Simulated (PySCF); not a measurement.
A structure optimised at B3LYP-D3(BJ)/def2-SVP, used in a PySCF frequency run:

```xyz
7

F      1.1933    -1.3575    -0.3686
C      0.7169    -0.1210    -0.3533
F      1.3802     0.6536     0.4843
C     -0.7841    -0.0345    -0.2781
F     -1.2165    -0.3356     0.9780
F     -1.1740     1.2256    -0.5629
H     -1.2441    -0.7425    -0.9887
```
Charge 0, spin multiplicity 2.

### Question
Write its SMILES and formula.

### Answer
F[C](F)C(F)F, C2HF4

### Question
What are its rotational constants (standard atomic weights)?

### Answer
5.3691, 2.7847, 2.4298 GHz
